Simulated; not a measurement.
# O on Ag(111): change of the work function, part 4 of 4

Wanted: Δφ(θ) for O/Ag(111), starting from the bridge site.

Plane-wave DFT, PBE, built-in PAW (the session's first sound run).

So far, work function, upper face (eV): step 2 (the clean slab) 4.47; step 3 (17 atoms, coverage 0.25 ML, cell 2x2) 5.71; step 4 (18 atoms, coverage 0.5 ML, cell 2x2) 6.75; step 5 (5 atoms, coverage 1 ML, cell 1x1) 8.33.

## Step 7: The 0.25 ML cell at another level of theory, cutoff 420 eV, functional PBEsol

This step: plane-wave DFT, PBEsol, built-in PAW.

System of this step: Ag16O (O/Ag(111)). The cell holds 17 atoms: 16 Ag and 1 O. Cell: a = 5.784 Å, b = 5.784 Å, c = 26.698 Å, α = 90.0°, β = 90.0°, γ = 60.0°. Vacuum lies along c.

The geometry is kept and the functional is PBEsol.

input.yaml reads:

```yaml
crystal:
  lattice:
    - [5.7841334702, 1.0e-10, 0.0]
    - [2.892066735, 5.0092065241, 0.0]
    - [0.0, 0.0, 26.6978243172]
  atoms:
    - { symbol: Ag, position: [0.0, 0.0, 0.3371061212] }
    - { symbol: Ag, position: [0.1666666666, 0.1666666667, 0.4255538754] }
    - { symbol: Ag, position: [0.3334906231, 0.3312619337, 0.5146660992] }
    - { symbol: Ag, position: [-0.0047625029, -0.0084353213, 0.6068953125] }
    - { symbol: Ag, position: [0.0, 0.5, 0.3371061212] }
    - { symbol: Ag, position: [0.1666666666, 0.6666666667, 0.4255538754] }
    - { symbol: Ag, position: [0.3334961517, 0.8330076966, 0.5146627123] }
    - { symbol: Ag, position: [-0.0046901535, 0.5093803071, 0.6069503053] }
    - { symbol: Ag, position: [0.5, 0.0, 0.3371061212] }
    - { symbol: Ag, position: [0.6666666666, 0.1666666667, 0.4255538754] }
    - { symbol: Ag, position: [0.8352474432, 0.3312619337, 0.5146660992] }
    - { symbol: Ag, position: [0.5131978242, -0.0084353213, 0.6068953125] }
    - { symbol: Ag, position: [0.5, 0.5, 0.3371061212] }
    - { symbol: Ag, position: [0.6666666666, 0.6666666667, 0.4255538754] }
    - { symbol: Ag, position: [0.8341559835, 0.8316880331, 0.5179984449] }
    - { symbol: Ag, position: [0.5011995978, 0.4976008045, 0.6016104133] }
    - { symbol: O, position: [0.1680081563, 0.1639836874, 0.6531275512] }
kpoints:
  mp_grid: { grid: [6, 6, 1] }
hamiltonian:
  xc: pbesol
scf:
  occupations: { method: fermi_dirac, width: 0.1 }
  convergence: { dr2_threshold: 1.0e-08 }
efield:
  axis: 3
  dipole_correction: true
  ramp_position: 0.97
  ramp_width: 0.06
output:
  write_potential: true
  write_density: true
  volumetric_format: npy
```

Started as:

```sh
$ dft run input.yaml --threads 4 --pin off --max-ram 12288MiB --backend cpu --events-out ev --progress --plain --runs-dir out
```

Numbers of over 12 decimals in the logs are rounded to 6 here.

Log:

```text
[...]
Crystal: 17 atoms, lattice volume = 773.541 Å³
Basis set: ecut = 420 eV, 15221 PW (Γ)
Bands: 186, of which v1, the nominal top of the filled ones, is band 155 counted from 1 (154 counted from 0)
Symmetry: 2 space group operations
[...]
k-points: 13 of 36 (time reversal used)
[...]
SCF iter   1: F=—  HF=-120911.130200 eV  |F-HF|=—  |Δ(HF+E_count)|=         —  Δρ=1.03e-2  dr2=2.12e0  ethr=1.77e-3  p=-0.229 e·Å  D=-5.36e-2 V/Å  ΔV_dip=1.43 eV  dr2_dipole=4.64e-1  V_vac-E_F(+/−)=5.94/4.51 eV  ⟨swp⟩=6.8  Hψ=9718  notcnv=0  defer=158
[...]
SCF iter   9: F=-120910.996408 eV  HF=-120910.996408 eV  |F-HF|=1.67e-7  |Δ(HF+E_count)|=   5.12e-8  Δρ=1.25e-6  dr2=9.59e-9  ethr=3.23e-12  p=-0.191 e·Å  D=-4.46e-2 V/Å  ΔV_dip=1.19 eV  dr2_dipole=5.33e-10  V_vac-E_F(+/−)=5.82/4.63 eV  ⟨swp⟩=18.3  Hψ=10711  notcnv=0
SCF 1 converged in 9 iterations: F = -120910.996408 eV  dr2 = 9.59e-9
[...]
SCF converged after 9 iterations
Free energy (F): -120910.996408 eV
[...]
Internal energy: -120910.796746 eV  (E = F + TS)
E sigma→0 (E₀):  -120910.896577 eV
Entropy (-TS):   -0.199662 eV (-11.745 meV/atom)
Fermi energy:    2.767411 eV
Dipole field:    D = -0.044614 V/Å  (p = -0.190720 e·Å, saw-weighted, corrected)
Work function:   Φ+ = 5.8169 eV   Φ− = 4.6258 eV
[...]
--- Band table (eV; the first three rows and the last of 13) ---
  k-point 0: bands = [... 151 lower, 2.1152, 2.9791, 2.9831, 3.0299, 3.4429, 3.7525, 3.7574, 3.8540, ... 27 higher]
  k-point 1: bands = [... 151 lower, 1.7024, 2.3711, 2.6216, 2.7776, 2.8448, 3.5459, 3.5708, 3.9059, ... 27 higher]
  k-point 2: bands = [... 151 lower, 1.5572, 1.9254, 2.5741, 2.6097, 2.9301, 3.1994, 3.5130, 3.8129, ... 27 higher]
  k-point 12: bands = [... 151 lower, 1.2791, 1.4081, 1.8837, 2.3168, 2.8772, 3.6070, 3.9792, 4.3542, ... 27 higher]
```

It took 94 s on 4 threads of Arm Neoverse V1, shared host; peak memory 3.7 GiB; 6.1 min of CPU time.

In the SCF lines HF is the Harris–Foulkes energy and dr2 the Hartree energy of the density residual, in eV; the loop may stop once dr2 is under the threshold and the program's other checks hold. Hψ counts applications of the Hamiltonian.

This step gave:

```
energy at zero smearing        : -120910.8966 eV
work function, upper face      : 5.817 eV
work function, lower face      : 4.626 eV
dipole along the normal        : -0.1907 e·Å
step between the vacuum levels : 1.191 eV
```

The work function comes to 5.82 eV, +0.11 eV from the first level.

## Step 8: The 0.25 ML cell at another level of theory, cutoff 500 eV, functional r2SCAN

This step: plane-wave DFT, r2SCAN, built-in PAW.

The geometry is kept and the functional is r2SCAN; other changes against the main runs: cutoff 420 → 500.

Changes to input.yaml since step 7:

```diff
@@ -26,3 +26,3 @@
 hamiltonian:
-  xc: pbesol
+  xc: r2scan
 scf:
```

Log:

```text
[...]
Crystal: 17 atoms, lattice volume = 773.541 Å³
Basis set: ecut = 500 eV, 19681 PW (Γ), exchange–correlation on 180×180×800 points (64 copies of the dense FFT grid, shifted against one another)
Bands: 186, of which v1, the nominal top of the filled ones, is band 155 counted from 1 (154 counted from 0)
Symmetry: 2 space group operations
[...]
k-points: 13 of 36 (time reversal used)
[...]
SCF iter   1: F=—  HF=-122226.315141 eV  |F-HF|=—  |Δ(HF+E_count)|=         —  Δρ=7.30e-3  dr2=4.22e-1  dr2_τ=5.13e-2  ethr=1.77e-3  p=-0.229 e·Å  D=-5.36e-2 V/Å  ΔV_dip=1.43 eV  dr2_dipole=3.05e-3  V_vac-E_F(+/−)=5.93/4.50 eV  ⟨swp⟩=6.7  Hψ=9565  notcnv=0  defer=186
[...]
SCF iter  14: F=-122226.285725 eV  HF=-122226.285725 eV  |F-HF|=5.49e-9  |Δ(HF+E_count)|=  9.46e-10  Δρ=3.44e-7  dr2=5.55e-9  dr2_τ=6.99e-11  ethr=1.00e-12  p=-0.213 e·Å  D=-4.99e-2 V/Å  ΔV_dip=1.33 eV  dr2_dipole=4.30e-11  V_vac-E_F(+/−)=5.79/4.45 eV  ⟨swp⟩=5.0  Hψ=7212  notcnv=0
SCF 1 converged in 14 iterations: F = -122226.285725 eV  dr2 = 5.55e-9
[...]
SCF converged after 14 iterations
an eigenvalue changed by more than its tolerance at an iteration that met the thresholds in force, so the SCF went on 2 times, its first undamped step at iteration 11: the last check found none over its tolerance
Free energy (F): -122226.285725 eV
[...]
Internal energy: -122226.100573 eV  (E = F + TS)
E sigma→0 (E₀):  -122226.193149 eV
Entropy (-TS):   -0.185152 eV (-10.891 meV/atom)
Fermi energy:    2.897366 eV
Dipole field:    D = -0.049915 V/Å  (p = -0.213378 e·Å, saw-weighted, corrected)
Work function:   Φ+ = 5.7870 eV   Φ− = 4.4543 eV
[...]
--- Band table (eV; the first three rows and the last of 13) ---
  k-point 0: bands = [... 151 lower, 2.2444, 3.2069, 3.2113, 3.2580, 3.6904, 3.9628, 3.9679, 4.0567, ... 27 higher]
  k-point 1: bands = [... 151 lower, 1.7921, 2.5021, 2.7801, 2.9367, 3.0091, 3.7717, 3.7914, 4.1414, ... 27 higher]
  k-point 2: bands = [... 151 lower, 1.5287, 1.9703, 2.6725, 2.7096, 3.0718, 3.3433, 3.7014, 4.0038, ... 27 higher]
  k-point 12: bands = [... 151 lower, 1.2734, 1.4220, 1.9280, 2.3880, 2.9927, 3.7713, 4.1705, 4.5472, ... 27 higher]
```

Wall time 4.3 min (4 threads); peak memory 5.7 GiB; 17 min of CPU time.

This step gave:

```
energy at zero smearing        : -122226.1931 eV
work function, upper face      : 5.787 eV
work function, lower face      : 4.454 eV
dipole along the normal        : -0.2134 e·Å
step between the vacuum levels : 1.333 eV
```

The work function comes to 5.79 eV, +0.08 eV from the first level.

## Step 9: The 0.25 ML cell at another level of theory, cutoff 420 eV, functional revpbe

This step: plane-wave DFT, revPBE, built-in PAW.

The geometry is kept and the functional is revPBE.

Changes to input.yaml since step 8:

```diff
@@ -26,3 +26,3 @@
 hamiltonian:
-  xc: r2scan
+  xc: revpbe
 scf:
```

Log:

```text
[...]
Crystal: 17 atoms, lattice volume = 773.541 Å³
Basis set: ecut = 420 eV, 15221 PW (Γ)
Bands: 186, of which v1, the nominal top of the filled ones, is band 155 counted from 1 (154 counted from 0)
Symmetry: 2 space group operations
[...]
k-points: 13 of 36 (time reversal used)
[...]
k-point 0: bands = [... 151 lower, 2.4245, 3.3035, 3.3076, 3.3538, 3.7746, 4.0693, 4.0742, 4.1707, ... 27 higher]
  k-point 1: bands = [... 151 lower, 2.0039, 2.6795, 2.9350, 3.0855, 3.1545, 3.8698, 3.8937, 4.2289, ... 27 higher]
  k-point 2: bands = [... 151 lower, 1.8325, 2.2129, 2.8680, 2.9019, 3.2366, 3.5010, 3.8246, 4.1208, ... 27 higher]
  k-point 12: bands = [... 151 lower, 1.5592, 1.6931, 2.1737, 2.6077, 3.1735, 3.9125, 4.2861, 4.6593, ... 27 higher]
[key lines of the parts left out:]
SCF converged after 10 iterations
Free energy (F): -122103.990865 eV
Fermi energy:    3.068649 eV
Dipole field:    D = -0.046009 V/Å  (p = -0.196680 e·Å, saw-weighted, corrected)
Work function:   Φ+ = 5.5467 eV   Φ− = 4.3183 eV
```

Wall time 97 s (4 threads); peak memory 3.7 GiB; 6.3 min of CPU time.

The work function comes to 5.55 eV, -0.16 eV from the first level.

## Step 10: Comparing the runs

Times are for 4 threads of Arm Neoverse V1, shared host. Results by setting:

| no. | functional | work function, upper face (eV) | dipole along the normal (e·Å) | time | memory (GiB) |
| --- | --- | --- | --- | --- | --- |
| 1 | pbesol | 5.817 | -0.1907 | 94 s | 3.7 |
| 2 | r2scan | 5.787 | -0.2134 | 4.3 min | 5.7 |
| 3 | revpbe | 5.547 | -0.1967 | 97 s | 3.7 |

## Step 11: Varying the input

This step: plane-wave DFT, PBE, built-in PAW.

System of this step: Ag4O (O/Ag(111)). The cell holds 5 atoms: 4 Ag and 1 O. Cell: a = 2.892 Å, b = 2.892 Å, c = 26.698 Å, α = 90.0°, β = 90.0°, γ = 60.0°. Vacuum lies along c.

A run with a changed input: it repeats the earlier run at 1 ML with scf.convergence.dr2_threshold from 1e-08 to 0.0001.

input.yaml reads:

```yaml
crystal:
  lattice:
    - [2.8920667351, 0.0, 0.0]
    - [1.4460333675, 2.504603262, 0.0]
    - [0.0, 0.0, 26.6978243172]
  atoms:
    - { symbol: Ag, position: [0.0, 0.0, 0.3371061212] }
    - { symbol: Ag, position: [0.3333333333, 0.3333333333, 0.4255538754] }
    - { symbol: Ag, position: [0.6666666667, 0.6666666667, 0.5150248523] }
    - { symbol: Ag, position: [0.0, 0.0, 0.6053392616] }
    - { symbol: O, position: [0.5, 0.0, 0.6628938788] }
kpoints:
  mp_grid: { grid: [12, 12, 1] }
hamiltonian:
  xc: pbe
scf:
  occupations: { method: fermi_dirac, width: 0.1 }
  convergence: { dr2_threshold: 0.0001 }
efield:
  axis: 3
  dipole_correction: true
  ramp_position: 0.97
  ramp_width: 0.06
relax:
  f_tol: 0.02
  max_steps: 60
  constraints: [{ sites: [0, 1] }]
output:
  bader: true
  write_potential: true
  write_density: true
  volumetric_format: npy
```

Log:

```text
Warning: scf.convergence.dr2_threshold = 1e-4 eV is looser than this run's default, which is 1e-7 eV or tighter. The error in the forces grows as the threshold's square root, so leave the key out unless less accurate forces are enough
[...]
Crystal: 5 atoms, lattice volume = 193.385 Å³
Basis set: ecut = 420 eV, 3785 PW (Γ), exchange–correlation on 40×40×360 points (8 copies of the dense FFT grid, shifted against one another)
Bands: 50, of which v1, the nominal top of the filled ones, is band 41 counted from 1 (40 counted from 0)
Symmetry: 2 space group operations
[...]
k-points: 43 of 144 (time reversal used)
[...]
SCF iter   1: F=—  HF=-30925.186002 eV  |F-HF|=—  |Δ(HF+E_count)|=         —  Δρ=8.13e-3  dr2=2.89e-1  ethr=1.77e-3  p=-0.176 e·Å  D=-1.65e-1 V/Å  ΔV_dip=4.39 eV  dr2_dipole=5.40e-2  V_vac-E_F(+/−)=8.71/4.32 eV  ⟨swp⟩=9.7  Hψ=9963  notcnv=0  defer=67
[...]
SCF iter   6: F=-30925.182415 eV  HF=-30925.182433 eV  |F-HF|=1.80e-5  |Δ(HF+E_count)|=   2.45e-5  Δρ=1.06e-4  dr2=2.56e-5  ethr=1.22e-7  p=-0.174 e·Å  D=-1.63e-1 V/Å  ΔV_dip=4.34 eV  dr2_dipole=9.67e-7  V_vac-E_F(+/−)=8.78/4.43 eV  ⟨swp⟩=11.6  Hψ=20352  notcnv=0
SCF 1 converged in 6 iterations: F = -30925.182415 eV  dr2 = 2.56e-5
[...]
relax step   1: F+E_penalty+E_count = -30925.18241542 eV  Δ(F+E_penalty+E_count) = +0.000e0 eV  max|allowed force component| = 9.196e-1 eV/Å  Δτ_max = 0.0000 Å  (6 SCF iters, accepted)
[...]
SCF iter   6: F=-30925.229515 eV  HF=-30925.229519 eV  |F-HF|=4.02e-6  |Δ(HF+E_count)|=   1.60e-5  Δρ=3.58e-5  dr2=5.98e-6  ethr=1.22e-7  p=-0.170 e·Å  D=-1.59e-1 V/Å  ΔV_dip=4.26 eV  dr2_dipole=1.00e-6  V_vac-E_F(+/−)=8.69/4.44 eV  ⟨swp⟩=11.4  Hψ=20462  notcnv=0
SCF 2 converged in 6 iterations: F = -30925.229515 eV  dr2 = 5.98e-6
relax step   2: F+E_penalty+E_count = -30925.22951493 eV  Δ(F+E_penalty+E_count) = -4.710e-2 eV  max|allowed force component| = 6.370e-1 eV/Å  Δτ_max = 0.0684 Å  (6 SCF iters, accepted)
[...]
SCF iter   6: F=-30925.251161 eV  HF=-30925.251171 eV  |F-HF|=9.96e-6  |Δ(HF+E_count)|=   2.39e-6  Δρ=4.48e-5  dr2=1.13e-5  ethr=1.22e-7  p=-0.165 e·Å  D=-1.54e-1 V/Å  ΔV_dip=4.12 eV  dr2_dipole=3.55e-6  V_vac-E_F(+/−)=8.56/4.44 eV  ⟨swp⟩=11.2  Hψ=19617  notcnv=0
SCF 3 converged in 6 iterations: F = -30925.251161 eV  dr2 = 1.13e-5
[...]
relax step   3: F+E_penalty+E_count = -30925.25116128 eV  Δ(F+E_penalty+E_count) = -2.165e-2 eV  max|allowed force component| = 2.152e-1 eV/Å  Δτ_max = 0.0825 Å  (6 SCF iters, accepted)
[...]
relax step   4: F+E_penalty+E_count = -30925.26588756 eV  Δ(F+E_penalty+E_count) = -1.473e-2 eV  max|allowed force component| = 1.568e-1 eV/Å  Δτ_max = 0.1348 Å  (5 SCF iters, accepted)
[...]
relax step   5: F+E_penalty+E_count = -30925.30951217 eV  Δ(F+E_penalty+E_count) = -4.362e-2 eV  max|allowed force component| = 3.309e-1 eV/Å  Δτ_max = 0.1970 Å  (6 SCF iters, accepted)
[...]
relax step   6: F+E_penalty+E_count = -30925.35956920 eV  Δ(F+E_penalty+E_count) = -5.006e-2 eV  max|allowed force component| = 1.257e-1 eV/Å  Δτ_max = 0.1942 Å  (5 SCF iters, accepted)
[...]
relax step   7: F+E_penalty+E_count = -30925.37427885 eV  Δ(F+E_penalty+E_count) = -1.471e-2 eV  max|allowed force component| = 3.445e-2 eV/Å  Δτ_max = 0.1944 Å  (7 SCF iters, accepted)
[...]
relax step   8: F+E_penalty+E_count = -30925.37802191 eV  Δ(F+E_penalty+E_count) = -3.743e-3 eV  max|allowed force component| = 2.727e-2 eV/Å  Δτ_max = 0.1487 Å  (7 SCF iters, accepted)
[...]
relax step   9: F+E_penalty+E_count = -30925.37893998 eV  Δ(F+E_penalty+E_count) = -9.181e-4 eV  max|allowed force component| = 2.623e-2 eV/Å  Δτ_max = 0.0783 Å  (6 SCF iters, accepted)
SCF iter   1: F=—  HF=-30925.379436 eV  |F-HF|=—  |Δ(HF+E_count)|=         —  Δρ=1.22e-3  dr2=1.47e-2  ethr=1.18e-5  p=-0.156 e·Å  D=-1.46e-1 V/Å  ΔV_dip=3.89 eV  dr2_dipole=5.90e-3  V_vac-E_F(+/−)=8.31/4.42 eV  ⟨swp⟩=3.0  Hψ=4335  notcnv=0  defer=83
[...]
SCF iter   3: F=-30925.378999 eV  HF=-30925.379065 eV  |F-HF|=6.66e-5  |Δ(HF+E_count)|=   7.78e-5  Δρ=1.33e-4  dr2=6.57e-5  ethr=1.22e-7  p=-0.156 e·Å  D=-1.46e-1 V/Å  ΔV_dip=3.89 eV  dr2_dipole=1.20e-5  V_vac-E_F(+/−)=8.32/4.43 eV  ⟨swp⟩=12.0  Hψ=21395  notcnv=0
SCF 10 converged in 3 iterations: F = -30925.378999 eV  dr2 = 6.57e-5
relax step  10: F+E_penalty+E_count = -30925.37899882 eV  Δ(F+E_penalty+E_count) = -5.884e-5 eV  max|allowed force component| = 9.792e-3 eV/Å  Δτ_max = 0.0133 Å  (3 SCF iters, accepted)
[...]
SCF converged after 3 iterations
Free energy (F): -30925.378999 eV
[...]
Internal energy: -30925.209358 eV  (E = F + TS)
E sigma→0 (E₀):  -30925.294178 eV
Entropy (-TS):   -0.169641 eV (-33.928 meV/atom)
Fermi energy:    2.361441 eV
Dipole field:    D = -0.140793 V/Å  (p = -0.150467 e·Å, saw-weighted, corrected)
Work function:   Φ+ = 8.2519 eV   Φ− = 4.4930 eV
[...]
--- Forces (eV/Å), atoms counted from 1 ---
  atom   1  Ag     0.00000000    -0.00000240    -0.16472595
  atom   2  Ag    -0.00000000     0.00053738     0.16838099
  atom   3  Ag    -0.00000000     0.00241486     0.00262167
  atom   4  Ag     0.00000000    -0.00744361    -0.00979229
  atom   5  O     -0.00000000     0.00388507     0.00975148
  max |Σ_I F_I| component: 6.24e-3 eV/Å
--- Band table (eV; the first three rows and the last of 43) ---
  k-point 0: bands = [... 37 lower, -0.7185, -0.7019, -0.7008, 0.9895, 2.1411, 2.6045, 2.6083, 6.2956, ... 5 higher]
  k-point 1: bands = [... 37 lower, -0.9308, -0.6959, -0.1860, 1.0818, 2.4178, 2.5345, 2.6056, 6.4362, ... 5 higher]
  k-point 2: bands = [... 37 lower, -0.8509, -0.6828, 0.2045, 1.2778, 2.2782, 2.5884, 3.4053, 6.8354, ... 5 higher]
  k-point 42: bands = [... 37 lower, 0.2691, 1.1962, 2.0560, 2.2918, 3.4585, 5.3409, 7.6516, 8.6245, ... 5 higher]
--- Relaxed structure (10 steps of the walk, 10 accepted, 0 SCFs on fresh bases) ---
  F+E_penalty+E_count = -30925.37899882 eV   max|allowed force component| = 9.792e-3 eV/Å
  atoms:
    - { symbol: Ag, position: [0.0, 0.0, 0.337106] }
    - { symbol: Ag, position: [0.333333, 0.333333, 0.425554] }
    - { symbol: Ag, position: [0.666418, 0.667164, 0.515692] }
    - { symbol: Ag, position: [-0.00118863, 0.00237726, 0.605208] }
    - { symbol: O, position: [0.332557, 0.334887, 0.654373] }
--- Bader charges: 5 sites ---
  site symbol  charge [e]  shift [e]
     0     Ag     -0.0219     0.0000
     1     Ag      0.0180     0.0000
     2     Ag      0.0109     0.0000
     3     Ag      0.5683     0.0014
     4      O     -0.5754     0.0014
  estimated error of the sums over rays = 2.6e-4 e
```

Elapsed: 98 s, on 4 threads; peak memory 0.66 GiB.

| quantity | this run | earlier run | difference |
| --- | --- | --- | --- |
| work function, upper face (eV) | 8.252 | 8.328 | -0.076 |
| work function, lower face (eV) | 4.493 | 4.434 | 0.059 |
| dipole along the normal (e·Å) | -0.1505 | -0.1559 | 0.0054 |

What moves beyond 0.01 in its unit (for the dipole 0.5 % and 5e-5 e·Å): work function, upper face (-0.0763 eV), dipole along the normal (+0.00543 e·Å) and work function, lower face (+0.0594 eV).

The change shows in the results, which are not taken further.

## Step 12: A changed input

System of this step: Ag(111). The cell holds 4 atoms: 4 Ag. Its edges and angles: a = 2.892 Å, b = 2.892 Å, c = 25.084 Å, α = 90.0°, β = 90.0°, γ = 60.0°. Vacuum lies along c.

An input spoilt on purpose, to show how the run answers: it repeats the earlier run at 0 ML with efield.ramp_width from 0.06 to 0.9, and scf.max_iter set to 100.

input.yaml reads:

```yaml
crystal:
  lattice:
    - [2.8920667351, 0.0, 0.0]
    - [1.4460333675, 2.504603262, 0.0]
    - [0.0, 0.0, 25.084087803]
  atoms:
    - { symbol: Ag, position: [0.0, 0.0, 0.3587931947] }
    - { symbol: Ag, position: [0.3333333333, 0.3333333333, 0.4529310649] }
    - { symbol: Ag, position: [0.6666666667, 0.6666666667, 0.5470689351] }
    - { symbol: Ag, position: [0.0, 0.0, 0.6412068053] }
kpoints:
  mp_grid: { grid: [12, 12, 1] }
hamiltonian:
  xc: pbe
scf:
  occupations: { method: fermi_dirac, width: 0.1 }
  convergence: { dr2_threshold: 1.0e-08 }
  max_iter: 100
efield:
  axis: 3
  dipole_correction: true
  ramp_position: 0.97
  ramp_width: 0.9
relax:
  f_tol: 0.02
  max_steps: 60
  constraints: [{ sites: [0, 1] }]
output:
  write_potential: true
  write_density: true
  volumetric_format: npy
```

Log:

```text
The last accepted step is kept in <dir> (removed where the run ends without a failure and the disk answers)
Engine: dft, aarch64-unknown-linux-gnu
Pseudopotentials: kind: paw
Pseudopotential: Ag, paw, valence charge 19, recommended cutoff 420 eV (normal), Ag.paw
Functional definition: PBE
  parameter kappa = 0.804
  parameter beta = 0.066725
  exchange = pbe_x(kappa = kappa, mu = beta*pi^2/3)
  correlation = pbe_c(beta = beta)
Crystal: 4 atoms, lattice volume = 181.696 Å³
Basis set: ecut = 420 eV, 3551 PW (Γ), exchange–correlation on 40×40×360 points (8 copies of the dense FFT grid, shifted against one another)
Bands: 46, of which v1, the nominal top of the filled ones, is band 38 counted from 1 (37 counted from 0)
Symmetry: 6 space group operations
k-points: 19 of 144 (time reversal used)
Non-local potential: Ag, projectors of the file, l = 0: 3, l = 1: 2, l = 2: 2, l = 3: 1
PAW form: soft (Blöchl's): semilocal exchange-correlation on the pseudo side does not see the compensation charge
PAW one-centre angular grid: Ag, 590 points (default); XC on 64 Gauss nodes
Initial density: superposition of atomic densities (neutral atoms: chi_scale 0, normalization atom), corrected by the library's trained network
Initial wavefunctions: pseudopotential atomic-orbital guess
Functional: x = pbe(κ = 0.804, μ = 0.219515), c = pbe(β = 0.066725)
Error: efield: ion 0 (Ag) at fractional coordinate 0.3588 along the field axis lies inside the sawtooth ramp with 2 of the planes that the density is read on at each end, [0.9589, 0.8811] — the ramp must sit in vacuum (an ion there feels the fictitious reversed slope); set or move the ramp (efield.ramp_position / ramp_width) or move the geometry
```

The job ended after 0.47 s (4 threads; peak memory 0.28 GiB).

The run ended with an error.

The program's message: “Error: efield: ion 0 (Ag) at fractional coordinate 0.3588 along the field axis lies inside the sawtooth ramp with 2 of the planes that the density is read on at each end, [0.9589, 0.8811] — the ramp m …”

The fault put into the input: a ramp so wide that it reaches the atoms.

## Step 13: Summary of results

| Property | Result |
| --- | --- |
| work function of the clean face | 4.47 eV |
| work function at 0.25 ML | 5.71 eV |
| work function at 0.5 ML | 6.75 eV |
| work function at 1 ML | 8.33 eV |
| dipole per adsorbate at 0.25 ML, positive end outwards | -0.92 D |

O raises the work function of Ag(111) at the lowest coverage, by 1.24 eV: the adsorbate layer has its negative end outwards. The slab has 4 layers, at the tabulated experimental lattice constant, one starting site was run, and quantum-size effects of a slab this thin can reach one or two tenths of an eV.

[Logs are printed without paths, hosts, clocks, repeated set-up lines and the standing remarks that a program may print on its own settings, such as how far it seeks lower states.]

[Hosts, paths, dates, database ids (printed as entryN), source tags and the programs' standing remarks are cut or masked in the printed files.]

[Maps of the electrostatic potential energy from the program leave out the sawtooth potential of an applied field or a dipole correction, so their vacuum need not be flat; planar profiles and work functions include it.]
